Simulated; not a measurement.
System: CsH (rocksalt (001) film, 2 layers).

The cell holds 4 atoms: 2 Cs and 2 H. Its edges and angles: a = 4.509 Å, b = 4.509 Å, c = 29.300 Å, α = 90.0°, β = 90.0°, γ = 90.0°. It derives from CsH. Vacuum lies along c.

```xyz
4
Lattice="4.5085 0.0000 0.0000 0.0000 4.5085 0.0000 0.0000 0.0000 29.3000" Properties=species:S:1:pos:R:3
Cs    0.0000    0.0000   13.1231
H     2.2543    2.2543   13.2463
Cs    2.2543    2.2543   16.1769
H     0.0000    0.0000   16.0537
```

The structure was relaxed with LDA (ions only). The runs that relaxed it are not among those shown. Spin-orbit coupling is left out unless a run names it.

Gaps computed with an electronic-structure code without a self-energy: LDA 2.53 eV.

**Question.** Estimate the G0W0@LDA gap with 4×4×1 mesh, 708 empty bands, screening to 65 eV, PAW set soft_1 files.

About 4.67 eV: on its mesh the run moves the gap from 2.54 eV by +2.14 eV. Bands and cutoff are finite, so the gap is not at the basis limit. The miss can reach some tenths of an eV and take either sign; the mesh is an error of its own. In a film the band edges may be surface states, so its gap need not approach the bulk's. At these cutoffs the gaps of films stand short of the band limit, often by tenths of an eV, while the trend with thickness is less touched. The mesh in the plane is coarse for a sheet; gap and any exciton binding can still move on denser ones. The many-body steps are scalar-relativistic: spin-orbit coupling is not in them.

Measured cost of this study's runs, whether or not they are used above (LDA, CsH, 4 atoms, k-mesh 4×4×1, cutoff 420 eV), all on 1 × NVIDIA H100 80GB HBM3 (shared by up to 6 runs) with 2 threads of AMD EPYC 7R13 (Zen 3), shared host:

| run | empty bands | screening cutoff | frequencies | wall time |
| --- | --- | --- | --- | --- |
| SCF and bands | – | – | – | 9.9 s |
| G0W0 | 708 | 65 eV | contour deformation | 30 s |

[Paths, hosts, dates, memory and timing lines, banners, echoed tables and standing remarks are left out of the program output.]

[Logs are printed without paths, hosts, clocks, repeated set-up lines and the standing remarks that a program may print on its own settings, such as how far it seeks lower states.]

[Runs of the session that timed out or met a known fault of the program may be left out.]

[Cells called generated may have been cut or substituted from an entry of the Crystallography Open Database or the Materials Project.]

[Hosts, paths, dates, database ids (printed as entryN), source tags and the programs' standing remarks are cut or masked in the printed files.]
